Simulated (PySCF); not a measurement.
Ligand exchange on a metal centre used in film growth or etching (Nb Cl-OH). Gas-phase values, no solvent. One relaxed conformer stands for each flexible species; it need not be the lowest.

These are TPSSh-D3(BJ)/def2-TZVP // BP86-D3(BJ)/def2-SVP (PySCF 2.14.0) values and carry that method's errors. 

```
species                                   HOMO–LUMO gap (eV)  LUMO (eV)  mean distance from the central atom to its bonded neighbours (Å)  charge on the central atom (Mulliken) (e)
----------------------------------------  ------------------  ---------  ----------------------------------------------------------------  -----------------------------------------
0 of 5 Cl replaced by OH ([Nb(Cl)5])                    3.69      -4.82                                                             2.310                                       1.26
2 of 5 Cl replaced by OH                                4.90      -3.20                                                             2.144                                       1.70
3 of 5 Cl replaced by OH                                4.86      -2.89                                                             2.085                                       1.69
4 of 5 Cl replaced by OH ([Nb(Cl)(OH)4])                4.74      -2.91                                                             2.012                                       1.81
5 of 5 Cl replaced by OH ([Nb(OH)5])                    5.53      -2.15                                                             1.929                                       1.92
```
